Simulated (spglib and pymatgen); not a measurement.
# Ba6Br2N3Cl structure problem

Consider the following.

```cif
data_Ba6Br2ClN3
_chemical_formula_sum 'Ba6 Br2 N3 Cl1'
_space_group_name_H-M_alt 'P 1'
_space_group_IT_number 1
_cell_length_a 10.15088
_cell_length_b 10.15088
_cell_length_c 9.24639
_cell_angle_alpha 110.543
_cell_angle_beta 110.543
_cell_angle_gamma 23.799
loop_
_space_group_symop_operation_xyz
  'x, y, z'
loop_
_atom_site_label
_atom_site_type_symbol
_atom_site_fract_x
_atom_site_fract_y
_atom_site_fract_z
_atom_site_occupancy
Ba1 Ba 0.51383 0.51383 0.71766 1
Ba2 Ba 0.48617 0.48617 0.28234 1
Ba3 Ba 0.84732 0.84732 0.38172 1
Ba4 Ba 0.15268 0.15268 0.61828 1
Ba5 Ba 0.17983 0.17983 0.04817 1
Ba6 Ba 0.82017 0.82017 0.95183 1
Br1 Br 0.33338 0.33338 0.66671 1
Br2 Br 0.66662 0.66662 0.33329 1
N1 N 0.00000 0.00000 0.50000 1
N2 N 0.33327 0.33327 0.16658 1
N3 N 0.66673 0.66673 0.83342 1
Cl1 Cl 0.00000 0.00000 0.00000 1
```

Problem. Find the space group, the conventional cell and the occupied Wyckoff positions.

Solution. Monoclinic, point group 2/m, Pearson symbol mS24; the primitive cell holds 12 atoms. Sites, in one of the equivalent choices of origin:

Space group C2/m (No. 12); a = 19.8655 Å, b = 4.1862 Å, c = 9.2464 Å, α = 90.00°, β = 111.02°, γ = 90.00°

```
atom  site  symmetry       x       y       z
----  ----  --------  ------  ------  ------
Ba      4i         m  0.4862  0.0000  0.2823
Ba      4i         m  0.1527  0.0000  0.6183
Ba      4i         m  0.1798  0.0000  0.0482
Br      4i         m  0.1666  0.5000  0.3333
N       2c       2/m  0.5000  0.5000  0.5000
N       4i         m  0.3333  0.0000  0.1666
Cl      2a       2/m  0.0000  0.0000  0.0000
```

Structure: Materials Project mp-1227976, relaxed with DFT. Worked out with spglib and pymatgen to 0.01 Å.
